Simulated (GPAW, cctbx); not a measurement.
# Bonding in Sc3SnC as X-rays see it

Question: by how much does bonding change the X-ray structure factors of Sc3SnC, and what does a routine refinement make of it?

The structure was built from the perovskite structure type, with a starting volume within about 10 % of a database entry's, and then relaxed; it need not be the stable form. All numbers below are calculated.

**1. Find the equilibrium geometry**

The density hangs on the geometry, so cell and atoms are relaxed first, with the symmetry held. The cutoff is set higher than for the density because stress converges slowly with plane waves.

Settings: GPAW 26.7.0, PBE, 670 eV, 4×4×4 k-points, Fermi–Dirac width 0.1 eV, BFGS to 0.03 eV/Å.

```text
cell
1.0
     4.626785722    0.000000000    0.000000000
     0.000000000    4.626785722    0.000000000
     0.000000000    0.000000000    4.626785722
Sn C Sc
1 1 3
Direct
0.000000000 0.000000000 0.000000000
0.500000000 0.500000000 0.500000000
0.000000000 0.500000000 0.500000000
0.500000000 0.000000000 0.500000000
0.500000000 0.500000000 0.000000000
```

```console
$ OMP_NUM_THREADS=1 mpirun -n 4 gpaw python run.py > gpaw.log
```

```text
BFGS:    0      -31.235814        0.708528
BFGS:    1      -31.256262        0.645634
BFGS:    2      -31.350246        0.049489
BFGS:    3      -31.350947        0.003160
cell  4.5292 4.5292 4.5292  90.00 90.00 90.00
volume 92.908 A^3, largest force 0.000 eV/A, largest stress 0.03 GPa
```

After 3 steps the volume has changed by -6.2 % and the energy by -0.115 eV; the largest stress left is 0.03 GPa. It took 38 s on 4 cores of Intel(R) Xeon(R) CPU @ 2.60GHz (Ice Lake) (shared host), peak memory 0.87 GiB.

Relaxed structure: Pm-3m (no. 221), a = 4.5292 Å, b = 4.5292 Å, c = 4.5292 Å, α = 90.00°, β = 90.00°, γ = 90.00°.

| atom | mult. | x | y | z |
| --- | --- | --- | --- | --- |
| Sn1 | 1 | 0 | 0 | 0 |
| Sc1 | 3 | 0 | 1/2 | 1/2 |
| C1 | 1 | 1/2 | 1/2 | 1/2 |

**2. Density and charge transfer**

X-rays see the whole electron density, so the PAW density is rebuilt with its core regions. Subtracting spherical free atoms from the same code cancels the cores and leaves the deformation density Δρ, the part due to bonding.

Settings: PBE, 550 eV, 5×5×5 k-points, Fermi–Dirac width 0.1 eV; primitive cell of 5 atoms.

```console
$ OMP_NUM_THREADS=1 mpirun -n 4 gpaw python run.py > gpaw.log
```

```text
|iter:   1|       0s |  -35.385336 | +0.47 |       |
|iter:   2|       0s |  -34.053852 | -0.40 | -1.12 |
|iter:   3|       1s |  -31.336144 | +0.29 | -1.17 |
...
|iter:  10|       4s |  -31.297235c| -5.95 | -4.59c|
|iter:  11|       4s |  -31.297235c| -6.60 | -5.17c|
|iter:  12|       5s |  -31.297235c| -7.48c| -5.65c|
```

```text
grid (50, 50, 50)  electrons 119.000  moved by bonding 1.038 e
deformation density beyond 0.5 A of the nuclei: max 0.098, min -0.049 e/A^3
atom        x       y       z   Voronoi charge  moment
Sn1    0.0000  0.0000  0.0000     -0.092       0.00
Sc2    0.0000  0.5000  0.5000      0.251       0.00
Sc3    0.5000  0.0000  0.5000      0.251       0.00
Sc4    0.5000  0.5000  0.0000      0.251       0.00
C 5    0.5000  0.5000  0.5000     -0.662       0.00
mean inner potential of superposed free atoms 20.570 V
total magnetic moment 0.000 muB
```

Deformation density in a plane through the shortest contact of the Sc atom at the origin, in 0.01 e/Å³ (clipped at ±99); x from -1.6 to 3.9 Å, y from 2.4 down to -2.4 Å:

```text
  1   2   1  -2  -4  -4  -2   1   2   0  -1  -1   0   1   2  -1
  0   1   2   2   1   1   2   2   1  -1  -2  -2  -1   0   2   2
  0   1   1   1   1   1   1   1   0   0  -1  -1   0   0   1   1
  3   1   0  -1  -1  -1  -1   0   2   3   4   4   4   2   0  -1
  7   3  -1  -3  -1  -1  -3   0   4   8   9   9   8   5   1  -3
  9   7   0   1   .  -3   0   1   8   9   6   .   9   8   3   0
  9   8   3   5   .   .   6   3   9   8   .   .   6   9   4   5
  9   7   0   1   .  -3   0   1   8   9   6   .   9   8   3   0
  7   3  -1  -3  -1  -1  -3   0   4   8   9   9   8   5   1  -3
  3   1   0  -1  -1  -1  -1   0   2   3   4   4   4   2   0  -1
  0   1   1   1   1   1   1   1   0   0  -1  -1   0   0   1   1
  0   1   2   2   1   1   2   2   1  -1  -2  -2  -1   0   2   2
  1   2   1  -2  -4  -4  -2   1   2   0  -1  -1   0   1   2  -1
```

Atoms in or within 0.15 Å of the plane: Sc (0.0, 0.0), C (2.3, 0.0) Å. Dots mark points within about 0.45 Å of a nucleus; large values next to them are atomic features.

C gains most (-0.66 e) and Sc loses most (+0.25 e), as electronegativity suggests. Such charges fall far short of formal ones, since overlapping free atoms already put density on their neighbours. Along the shortest contact from the Sc atom at the map's origin, Sc–C at 2.26 Å, Δρ is +0.06 e/Å³ at the midpoint and highest, +0.10, 1.50 Å from Sc (points within 0.5 Å of a nucleus left out): little sits at the middle, as in a polar contact, whose build-up shifts to the more electronegative atom. At the midpoints of other shortest contacts it is +0.01 (Sn–Sc, 3.20 Å) and -0.01 (Sc–Sc, 3.20 Å) e/Å³. Point values carry grid noise of about 0.01 e/Å³. The run needed 12 iterations, 12 s.

**3. From the density to structure factors**

The Fourier components of Δρ, added to those of the free atoms, give the static X-ray structure factors; the Mott–Bethe relation turns them into the Fourier components V of the potential that fast electrons feel.

```text
static structure factors of the conventional cell: F in electrons, V (Mott-Bethe) in volts
   h  k  l      d  |F| table  |F| free   |F| DFT   change   |V| free  |V| DFT  change %
   0  1  0  4.5292    22.810    22.813    22.391   -0.421     0.190    0.616    224.7
   0  1  1  3.2026    30.693    30.716    31.181    0.465     2.168    1.932    -10.9
   1  1  1  2.6149    83.314    83.218    82.736   -0.482     8.022    8.185      2.0
   0  2  0  2.2646    86.004    85.918    85.858   -0.060     8.370    8.385      0.2
   0  2  1  2.0255    20.834    20.831    20.676   -0.155     0.439    0.470      7.1
   1  2  1  1.8490    25.912    25.913    25.770   -0.142     1.533    1.557      1.6
   0  2  2  1.6013    72.943    72.934    72.954    0.020     5.827    5.825     -0.0
   1  2  2  1.5097    19.265    19.226    19.320    0.094     0.424    0.414     -2.5
   0  3  0  1.5097    19.265    19.226    19.306    0.080     0.424    0.415     -2.1
   0  3  1  1.4323    23.262    23.235    23.208   -0.027     1.191    1.193      0.2
   1  3  1  1.3656    62.151    62.166    62.238    0.072     4.125    4.118     -0.2
   2  2  2  1.3075    64.512    64.556    64.545   -0.011     4.591    4.592      0.0
   0  3  2  1.2562    17.886    17.843    17.889    0.046     0.401    0.398     -0.9
   1  3  2  1.2105    21.366    21.344    21.347    0.003     0.987    0.987     -0.0
```

The largest X-ray change is -0.48 e on 111, 0.6 % of |F|. For electrons V goes as (Z − F)/g², so a change of F counts against Z − F, which is small at low angle and wherever the atoms' terms cancel: |V| of 010 moves by +224.7 % (0.19 to 0.62 V) against -1.8 % in |F|. The tabulated Hartree–Fock atoms differ from the free DFT atoms by up to 0.10 e, so the choice of reference atom matters too.

**4. What a spherical-atom refinement makes of it**

Routine crystallography fits spherical atoms. To see the bias, intensities are simulated from tabulated atoms plus the DFT change ΔF, so that bonding alone can misfit (4336 reflections of the full sphere, merged to the counts below, to 0.45 Å, 1.5 % proportional noise plus counting noise, assumed isotropic U as listed, Δρ smeared by the mean U) and refined with cctbx over different ranges.

```
                    range  data      R1  GooF  U Sn1 (true 0.0063)  U Sc1 (true 0.0086)  U C1 (true 0.0119)  largest shift (Å)  Δρ max, min (e/Å³)
                 all data   146  0.0027  1.12               0.0063               0.0086              0.0119             0.0000         0.15, -0.16
 low resolution, d > 0.84    32  0.0033  1.62               0.0064               0.0087              0.0119             0.0000         0.12, -0.08
     high order, d < 0.75   105  0.0025  0.95               0.0063               0.0086              0.0119             0.0000         0.10, -0.11
occupancies free, d > 0.7    48  0.0028  1.36               0.0064               0.0087              0.0126             0.0000         0.08, -0.10
```

With all data GooF is 1.12, diluted by the many high-angle data; the misfit shows at low resolution; the top residual peak, near noise level, lies 0.00 Å from C and 2.26 Å from Sc, on the atom. No U is off by more than 3 s.u. at low resolution. Symmetry fixes every coordinate, so the shifts are zero by construction. With Sn1 held at 1 and the scale free, the other occupancies refine to Sc1 0.999(0.002) and C1 1.023(0.012), within three s.u. of full.

**5. Answer**

Bonding moves 1.04 e in the primitive cell of Sc3SnC and changes the structure factors of the conventional cell in the table above by at most 0.48 e (111, 0.6 %), and among reflections above 2 % of the strongest by up to 1.8 % (010). The shortest bond, Sc–C, has Δρ = +0.06 e/Å³ at its midpoint, low for a shared bond; with the charge transfer this is a polar contact. With all data GooF is 1.12, diluted by the many high-angle data. Limits: static density, frozen cores, no spin–orbit coupling.

[Outputs are excerpts: Python notices, other lines and further rows are left out; steps that failed or that the build refused (PBEsol, TPSS) are not shown.]

[Logs are printed without paths, hosts, clocks, repeated set-up lines and the standing remarks that a program may print on its own settings, such as how far it seeks lower states.]
